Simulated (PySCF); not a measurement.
Gas-phase reaction: (HBO2)3 + 6 HCl → 3 BCl2OH + 3 H2O

Computed with PySCF and rigid-rotor harmonic-oscillator thermochemistry at 1 bar. † marks an energy on the PBE0/def2-TZVP geometry and frequencies; other levels use their own. 6-31G* has spherical d functions here. All species are closed-shell singlets. B3LYP is the form with VWN-RPA correlation. BCl2OH: computed as isolated molecules; such fragments, hydroxides, amides, oligomers or adducts are transient or little studied in the gas.

B3LYP/def2-TZVP† gives ΔH°(298 K) = 271 kJ.

**Question.** What do ωB97X-V/def2-TZVP†, HF/6-31G*, B3LYP/6-31G* give?

**Answer.** ωB97X-V/def2-TZVP†: 254 kJ; HF/6-31G*: 346 kJ; B3LYP/6-31G*: 316 kJ. For scale, ΔH°(298 K) is 271 kJ at this level, 255 kJ at ωB97M-V/def2-TZVP†, and runs from 215 to 346 kJ over the 18 levels computed.
